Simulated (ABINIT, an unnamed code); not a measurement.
# MgHCl (P3m1): zone-centre phonons

Which modes does MgHCl (P3m1) have at the zone centre?

Calculated with ABINIT 10.8.3; DFT LDA, scalar-relativistic, plane waves, HGH norm-conserving pseudopotentials.

Most raw output is cut from this account.

The structure was built from a prototype and need not be the compound's stable phase.

## 1. Starting point

The structure is trigonal, space group P3m1 (No. 156). The conventional cell has a = 3.316 Å, b = 3.316 Å, c = 4.704 Å, α = 90.00°, β = 90.00°, γ = 120.00°. Mg has 3 H at 2.04 Å and 3 Cl at 2.46 Å nearest. Nearest to Cl lie 3 Mg at 2.46 Å. H has 3 Mg at 2.04 Å nearest. Farther neighbours and most contacts between anions are not listed.

Structure file:

```
Mg Cl H
1.0
     3.31592    0.00000    0.00000
    -1.65796    2.87167    0.00000
     0.00000    0.00000    4.70381
Mg Cl H
1 1 1
Cartesian
  0.0000 0.0000 -0.2753
  0.0000 1.9144 1.2646
  1.6580 0.9572 3.7144
```

## 2. Relaxation

The harmonic expansion needs vanishing forces, and a free crystal bears no stress, so cell and atoms are brought to rest. Stress is more sensitive to the basis than forces are: the last 3 Ha under the cutoff are smoothed with ecutsm, and the cutoff is raised above that of the later runs.

The starting cell comes from a relaxation made beforehand in the unnamed code (LDA, PseudoDojo NC).

Contents of relax.abi:

```
# relaxation
ionmov 2
optcell 2
dilatmx 1.08
ntime 40
tolmxf 1.0d-05
tolvrs 1.0d-14
prtwf 0
prtden 0
chksymtnons 0

# basis, mesh and filling
ecut 43.0
ecutsm 3.0
ixc 7
ngkpt 6 6 4
nshiftk 1
shiftk 0.0 0.0 0.0
istwfk *1
occopt 1
nband 5
nstep 100
diemac 9.0
prtebands 0
prtgsr 0
useylm 1

# cell and atoms
acell 6.266172634 6.266172634 8.88890485
rprim 
    1.0 0.0 0.0
    -0.5 0.8660254038 0.0
    0.0 0.0 1.0
ntypat 3
znucl 12 17 1
natom 3
typat 1 2 3
xred 
    0.0 0.0 -0.0585208661
    1/3 2/3 0.2688538363
    2/3 1/3 0.7896670298
pp_dirpath "./pseudo"
pseudos "Mg.hgh, Cl.hgh, H.hgh"
```

Launch:

```sh
OMP_NUM_THREADS=1 mpirun -n 4 abinit relax.abi > relax.log
```

Relaxation path:

| step | energy less that of the first step (eV) | largest force (eV/Å) | volume (Å³) |
| --- | --- | --- | --- |
| 1 | 0.0000 | 0.1098 | 44.79 |
| 2 | -0.0005 | 0.0888 | 44.70 |
| 3 | -0.0015 | 0.0095 | 44.35 |
| 4 | -0.0015 | 0.0103 | 44.35 |
| 5 | -0.0015 | 0.0136 | 44.43 |
| 6 | -0.0015 | 0.0155 | 44.48 |
| 7 | -0.0016 | 0.0113 | 44.51 |
| 8 | -0.0016 | 0.0098 | 44.50 |
| 9 | -0.0016 | 0.0088 | 44.50 |
| 10 | -0.0016 | 0.0069 | 44.50 |
| 11 | -0.0016 | 0.0067 | 44.52 |
| 12 | -0.0016 | 0.0054 | 44.56 |
| 13 | -0.0016 | 0.0032 | 44.59 |
| 14 | -0.0016 | 0.0011 | 44.61 |
| 15 | -0.0016 | 0.0006 | 44.61 |
| 16 | -0.0016 | 0.0004 | 44.60 |
| 17 | -0.0016 | 0.0003 | 44.60 |

| conventional cell, symmetrised | before | after | change |
| --- | --- | --- | --- |
| a (Å) | 3.316 | 3.304 | -0.4 % |
| b (Å) | 3.316 | 3.304 | -0.4 % |
| c (Å) | 4.704 | 4.717 | +0.3 % |
| volume (Å³/atom) | 14.93 | 14.87 | -0.4 % |

The atoms that moved most (Å, as changes of fractional coordinates times the final cell):

| atom | dx | dy | dz | length |
| --- | --- | --- | --- | --- |
| Cl2 | 0.000 | 0.000 | -0.012 | 0.012 |
| Mg1 | 0.000 | 0.000 | 0.011 | 0.011 |

The relaxed structure:

```cif
data_structure
_symmetry_space_group_name_H-M 'P 1'
_symmetry_Int_Tables_number 1
_cell_length_a 3.3043
_cell_length_b 3.3043
_cell_length_c 4.7171
_cell_angle_alpha 90.000
_cell_angle_beta 90.000
_cell_angle_gamma 120.000
_cell_volume 44.60
loop_
_atom_site_label
_atom_site_type_symbol
_atom_site_fract_x
_atom_site_fract_y
_atom_site_fract_z
_atom_site_occupancy
Mg1 Mg 0.00000 0.00000 0.94375 1
Cl2 Cl 0.33333 0.66667 0.26622 1
H3 H 0.66667 0.33333 0.79003 1
```

Numbers from this step:

* volume per atom: 14.87 Å³
* pressure: -0.002038 GPa

The volume changes by -0.4 % from the cell with which this run began.

## 3. Ground state

The response is built on these wavefunctions, so the potential is converged far more tightly than an energy would need. The mesh is shifted off Γ, since shifted meshes converge sums over the zone faster.

Contents of gs.abi:

```
# ground state
tolvrs 1.0d-16
prtden 1
prtwf 1

# basis, mesh and filling
ecut 35.0
ixc 7
ngkpt 6 6 4
nshiftk 1
shiftk 0.0 0.0 0.5
istwfk *1
occopt 1
nband 5
nstep 100
diemac 9.0
prtebands 0
prtgsr 0
useylm 1

# cell and atoms
acell 6.244198746 6.244198746 8.914062224
rprim 
    1.0 0.0 0.0
    -0.5 0.8660254038 0.0
    0.0 0.0 1.0
ntypat 3
znucl 12 17 1
natom 3
typat 1 2 3
xred 
    0.0 0.0 -0.0562487140
    1/3 2/3 0.2662236244
    2/3 1/3 0.7900250896
pp_dirpath "./pseudo"
pseudos "Mg.hgh, Cl.hgh, H.hgh"
```

Launch:

```sh
OMP_NUM_THREADS=1 mpirun -n 4 abinit gs.abi > gs.log
```

Numbers from this step:

| Property | Result |
| --- | --- |
| pressure | -0.5732 GPa |

The cell stands at -0.57 GPa: the relaxation ran with a smoothed and higher cutoff and on another k mesh.

## 4. Empty bands

Empty bands on the ground state's density check that the gap assumed so far is there in this cell.

Contents of gap.abi:

```
# empty bands on the ground state's density
iscf -2
getden_filepath "gso_DEN"
tolwfr 1.0d-12
nbdbuf 2
prtwf 0

# basis, mesh and filling
ecut 35.0
ixc 7
ngkpt 6 6 4
nshiftk 1
shiftk 0.0 0.0 0.0
istwfk *1
occopt 1
nband 9
nstep 100
diemac 9.0
prtebands 0
prtgsr 0
useylm 1

# cell and atoms
acell 6.244198746 6.244198746 8.914062224
rprim 
    1.0 0.0 0.0
    -0.5 0.8660254038 0.0
    0.0 0.0 1.0
ntypat 3
znucl 12 17 1
natom 3
typat 1 2 3
xred 
    0.0 0.0 -0.0562487140
    1/3 2/3 0.2662236244
    2/3 1/3 0.7900250896
pp_dirpath "./pseudo"
pseudos "Mg.hgh, Cl.hgh, H.hgh"
```

Launch:

```sh
OMP_NUM_THREADS=1 mpirun -n 4 abinit gap.abi > gap.log
```

This step gave:

- gap on the k-mesh: 3.692 eV

In this cell the gap on the mesh is 3.7 eV, indirect (smallest direct 4.4 eV), so fixed occupations hold.

## 5. Linear response at Γ

The derivative of the wavefunctions by k comes first, since the response to a field is built on it; then the field and the displacements that symmetry doesn't supply are solved at q = 0.

It reads the wavefunctions written in step 3.

Contents of dfpt_gamma.abi:

```
ndtset 2

# common to the responses
getwfk_filepath "gso_WFK"
kptopt 2
nqpt 1
qpt 0.0 0.0 0.0
asr 0
chneut 0

# d/dk
rfelfd1 2
rfdir1 1 1 1
iscf1 -3
tolwfr1 1.0d-20

# displacements, field
rfphon2 1
rfatpol2 1 3
rfdir2 1 1 1
rfelfd2 3
getddk2 1
tolvrs2 1.0d-10
prtwf2 0

# basis, mesh and filling
ecut 35.0
ixc 7
ngkpt 6 6 4
nshiftk 1
shiftk 0.0 0.0 0.5
istwfk *1
occopt 1
nband 5
nstep 100
diemac 9.0
prtebands 0
prtgsr 0
useylm 1

# cell and atoms
acell 6.244198746 6.244198746 8.914062224
rprim 
    1.0 0.0 0.0
    -0.5 0.8660254038 0.0
    0.0 0.0 1.0
ntypat 3
znucl 12 17 1
natom 3
typat 1 2 3
xred 
    0.0 0.0 -0.0562487140
    1/3 2/3 0.2662236244
    2/3 1/3 0.7900250896
pp_dirpath "./pseudo"
pseudos "Mg.hgh, Cl.hgh, H.hgh"
```

Launch:

```sh
OMP_NUM_THREADS=1 mpirun -n 4 abinit dfpt_gamma.abi > dfpt_gamma.log
```

Read from the output:

| Item | Value |
| --- | --- |
| miss of the charge sum rule | 0.01400 e |
| largest acoustic frequency at the zone centre before the sum rule | 3.58 cm⁻¹ |
| highest optical zone-centre mode (no LO-TO term) | 877.2 cm⁻¹ |
| lowest optical zone-centre mode | 216.4 cm⁻¹ |
| mean high-frequency dielectric constant | 3.687 |
| largest Born charge in size (third of the trace) | 2.027 e |

Born charge (rows field, columns displacement), before the sum rule (e), principal values of the symmetric part by kind of site:

| atom | atoms with these values | low | middle | high | mean |
| --- | --- | --- | --- | --- | --- |
| Mg1 | 1 | 1.78 | 2.15 | 2.15 | 2.03 |
| Cl2 | 1 | -1.18 | -1.16 | -1.16 | -1.17 |
| H3 | 1 | -1.01 | -1.01 | -0.60 | -0.87 |

In full for Mg1:

```
2.15 0.00 0.00
0.00 2.15 0.00
0.00 0.00 1.78
```

High-frequency dielectric tensor:

```
3.79 0.00 0.00
0.00 3.79 0.00
0.00 0.00 3.48
```

The acoustic modes at Γ come out as far as 3.6 cm⁻¹ from zero, where they should vanish, a small numerical error; the Born charges miss their sum rule by 0.014 e, which is good.

## 6. Zone-centre analysis

anaddb reads the merged derivatives, imposes the acoustic sum rule and charge neutrality, and adds the LO-TO term along chosen directions.

Contents of anaddb.abi:

```
ddb_filepath "gamma_DDB"
output_file "anaddb.abo"
outdata_prefix "anaddb"
asr 1
chneut 1
enunit 2
eivec 1
nph1l 1
qph1l 0.0 0.0 0.0 1.0
dieflag 1
nph2l 3
qph2l 
    1.0 0.0 0.0 0.0
    0.0 0.0 1.0 0.0
    1.0 1.0 1.0 0.0
```

Contents of mrgddb.in:

```
gamma_DDB
merged
2
dfpt_gammao_DS2_DDB
gso_DDB
```

Launch:

```sh
mrgddb < mrgddb.in > mrgddb.log
OMP_NUM_THREADS=1 anaddb anaddb.abi > anaddb.log
```

Read from the output:

| Item | Value |
| --- | --- |
| mean static dielectric constant | 8.196 |
| highest mode moved by the LO-TO term | 971.2 cm⁻¹ |

No LO-TO term; unit eigenvectors of the mass-weighted matrix, from anaddb's displacements. The modes at Γ (shares of kinetic energy by element, %):

| mode | frequency (cm⁻¹) | Mg % | Cl % | H % |
| --- | --- | --- | --- | --- |
| 1 | 0.0 | 40 | 58 | 2 |
| 2 | 0.0 | 40 | 58 | 2 |
| 3 | 0.0 | 40 | 58 | 2 |
| 4 | 216.4 | 58 | 41 | 0 |
| 5 | 216.4 | 58 | 41 | 0 |
| 6 | 302.9 | 59 | 41 | 0 |
| 7 | 783.3 | 2 | 0 | 98 |
| 8 | 783.3 | 2 | 0 | 98 |
| 9 | 877.2 | 1 | 1 | 98 |

Displacements in mode 5 (216.4 cm⁻¹), the largest set to 1:
```
Mg1  1.00  0.00  0.00
Cl2 -0.70  0.00  0.00
H3   0.43  0.00  0.00
```

Displacements in mode 9 (877.2 cm⁻¹), the largest set to 1:
```
Mg1  0.00  0.00  0.02
Cl2  0.00  0.00  0.02
H3   0.00  0.00 -1.00
```

Static dielectric tensor (ions relaxed, fixed cell):

```
9.34 0.00 0.00
0.00 9.34 0.00
0.00 0.00 5.90
```

The rule moves no optical mode by more than 0.1 cm⁻¹.

## 7. Sum rules set otherwise (asr 0)

Without the rule the raw error of the acoustic modes shows.

anaddb.abi, as its differences from that of step 6:

```diff
@@ -3,4 +3,4 @@
 outdata_prefix "anaddb"
-asr 1
-chneut 1
+asr 0
+chneut 0
 enunit 2
```

mrgddb.in is that of step 6.

Read from the output:

```yaml
mean_static_dielectric_constant: 8.200
```

Zone-centre frequencies as printed; negative means imaginary. Modes:

| mode | frequency (cm⁻¹) |
| --- | --- |
| 1 | -1.88 |
| 2 | 3.58 |
| 3 | 3.58 |
| 4 | 216.4 |
| 5 | 216.4 |
| 6 | 302.9 |
| 7 | 783.3 |
| 8 | 783.3 |
| 9 | 877.2 |

## 8. Cross-check with the unnamed code

The same cell goes through another code, with its own cutoff. The potentials differ. Its k mesh is centred on Γ.

This step: DFT LDA, scalar-relativistic, plane waves, PseudoDojo norm-conserving pseudopotentials (unnamed code).

Contents of input.yaml:

```yaml
crystal:
  lattice:
    - [3.3042876768, 0.0, 0.0]
    - [-1.6521438384, 2.8615970695, 0.0]
    - [0.0, 0.0, 4.7171185853]
  atoms:
    - { symbol: Mg, position: [0.0, 0.0, -0.056248714] }
    - { symbol: Cl, position: [0.3333333333, 0.6666666667, 0.2662236244] }
    - { symbol: H, position: [0.6666666667, 0.3333333333, 0.7900250896] }
kpoints:
  mp_grid: { grid: [6, 6, 4] }
hamiltonian:
  xc: lda
  pseudopotentials: { kind: nc, accuracy: standard }
scf:
  occupations: { method: fixed }
output:
  eigenvalues: true
phonons:
  method: dfpt
  dielectric: true
  rigid_motions: translations
```

Launch:

```sh
dft run input.yaml --threads 4 --pin off --max-ram 8192MiB --backend cpu --events-out ev --progress --plain --runs-dir out
```

Run time: 54 s. Hardware: 4 threads; peak memory 0.77 GiB; 3.3 min of CPU time.

This step gave:

```yaml
gap_on_the_k_mesh: 3.686 eV
sum_rule_residual_before_enforcement: 9.80e-5 eV/Å²
miss_of_the_charge_sum_rule: 0.003579 e
estimated_error_of_the_dielectric_tensor: 0.01097
estimated_error_of_the_born_charges: 0.01295 e
highest_optical_zone_centre_mode_no_lo_to_term: 885.1 cm⁻¹
lowest_optical_zone_centre_mode: 231.4 cm⁻¹
mean_high_frequency_dielectric_constant: 3.711
largest_born_charge_in_size_third_of_the_trace: 2.023 e
mean_static_dielectric_constant: 7.685
highest_mode_moved_by_the_lo_to_term: 995.2 cm⁻¹
```

Transverse modes. Lines of the infrared spectrum (strongest = 100):

| position (cm⁻¹) | label | IR intensity ((D/Å)²/amu), degenerate modes summed, relative |
| --- | --- | --- |
| 232 | E | 13 |
| 318 | A1 | 7.0 |
| 811 | E | 100 |
| 885 | A1 | 16 |

The log warns that the force constants on this k mesh are to be taken as unconverged.

## 9. The two compared: ABINIT HGH and the unnamed code, PseudoDojo

Numbers from this step:

| Item | Value |
| --- | --- |
| root-mean-square difference | 19.57 cm⁻¹ |
| largest difference | 28.03 cm⁻¹ |

Frequencies side by side, by row:

| q (reciprocal lattice) | mode | ABINIT HGH (cm⁻¹) | unnamed code, PseudoDojo (cm⁻¹) |
| --- | --- | --- | --- |
| 0 0 0 | 1 | 0 | 0 |
| 0 0 0 | 2 | 0 | 0 |
| 0 0 0 | 3 | 0 | 0 |
| 0 0 0 | 4 | 216.4 | 231.4 |
| 0 0 0 | 5 | 216.4 | 231.4 |
| 0 0 0 | 6 | 302.9 | 317.6 |
| 0 0 0 | 7 | 783.3 | 811.3 |
| 0 0 0 | 8 | 783.3 | 811.3 |
| 0 0 0 | 9 | 877.2 | 885.1 |

The two runs side by side. Further quantities:

| quantity | ABINIT HGH | unnamed code, PseudoDojo |
| --- | --- | --- |
| mean ε∞ | 3.687 | 3.711 |
| largest Born charge in size (e; the first before, the second after the charge sum rule) | 2.027 | 2.023 |

At the zone centre the largest difference (acoustic modes at Γ apart) is 3 % of the highest mode.

## 10. What came out

```yaml
space_group_after_relaxation: P3m1
volume_per_atom: 14.9 Å³
highest_optical_zone_centre_mode_no_lo_to_term: 877.2 cm⁻¹
lowest_optical_zone_centre_mode: 216.4 cm⁻¹
highest_mode_moved_by_the_lo_to_term: 971.2 cm⁻¹
mean_high_frequency_dielectric_constant: 3.69
largest_born_charge_in_size_third_of_the_trace: 2.03 e
mean_static_dielectric_constant: 8.20
imaginary_optical_modes_at_the_zone_centre_no_q_mesh_in_this_session: none
largest_difference_from_dft_pseudodojo: 28.0 cm⁻¹
```

In words: At the LDA level the optical modes of MgHCl (P3m1) at the zone centre (no LO-TO term) run from 216 to 877 cm⁻¹. The base run prints -0.57 GPa, mostly the error of a finite basis; the relaxation, with a smoothed and higher cutoff, had brought the cell to rest. Along the directions run, the highest mode that the macroscopic field moves lies at 971 cm⁻¹. Lattice motion raises the mean dielectric constant from 3.687 to 8.196. ABINIT HGH and the unnamed code, PseudoDojo differ by 19.6 cm⁻¹ in the root mean square and by 28.0 cm⁻¹ at most, 3.2 % of the highest mode compared (acoustic modes at Γ left out); the two use different potentials, and the cell was not relaxed for the second set. These are harmonic frequencies at zero temperature: anharmonic shifts and linewidths and thermal expansion are left out. The HGH files keep few electrons and have no core correction, which is cheap but rough for Mg. The unnamed code's log warns that force constants on this k mesh are to be taken as unconverged. The structure is a hypothetical one, built on a prototype.

[Host names and launcher messages were left out of these logs when they were recorded.]

[Logs are printed without paths, hosts, clocks, repeated set-up lines and the standing remarks that a program may print on its own settings, such as how far it seeks lower states.]

[Hosts, paths, dates, database ids (printed as entryN), source tags and the programs' standing remarks are cut or masked in the printed files.]
